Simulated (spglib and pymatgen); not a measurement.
## PbICl: a form to analyse

An unreduced description of a crystal follows.

```cif
data_Cl4I4Pb4
_chemical_formula_sum 'Cl4 I4 Pb4'
_space_group_name_H-M_alt 'P 1'
_space_group_IT_number 1
_cell_length_a 4.63238
_cell_length_b 9.87218
_cell_length_c 12.91712
_cell_angle_alpha 40.158
_cell_angle_beta 90.000
_cell_angle_gamma 90.000
loop_
_space_group_symop_operation_xyz
  'x, y, z'
loop_
_atom_site_label
_atom_site_type_symbol
_atom_site_fract_x
_atom_site_fract_y
_atom_site_fract_z
_atom_site_occupancy
Cl1 Cl 0.20762 0.04361 0.01592 1
Cl2 Cl 0.70762 0.43923 0.73666 1
Cl3 Cl 0.70762 0.32287 0.23666 1
Cl4 Cl 0.20762 0.15997 0.51592 1
I1 I 0.20762 0.53963 0.90838 1
I2 I 0.20762 0.87903 0.40838 1
I3 I 0.70762 0.94321 0.84420 1
I4 I 0.70762 0.60381 0.34420 1
Pb1 Pb 0.70762 0.16039 0.07993 1
Pb2 Pb 0.20762 0.32245 0.67265 1
Pb3 Pb 0.70762 0.91517 0.57993 1
Pb4 Pb 0.20762 0.56767 0.17265 1
```

Q: What is the symmetry of this crystal? Give space group, standard cell and sites.

A: Orthorhombic, point group mmm, Pearson symbol oP12; the primitive cell holds 12 atoms. Sites, in one of the equivalent choices of origin:

Space group Pnma (No. 62); a = 8.3302 Å, b = 4.6324 Å, c = 9.8722 Å, α = β = γ = 90.00°

```csv
atom,site,symmetry,x,y,z
Pb,4c,.m.,0.2036,0.2500,0.1226
I,4c,.m.,0.0321,0.7500,0.3303
Cl,4c,.m.,0.3604,0.2500,0.4418
```

Coordinates from mp-23053 of the Materials Project (computed, not measured). Analysis: spglib and pymatgen, 0.01 Å.
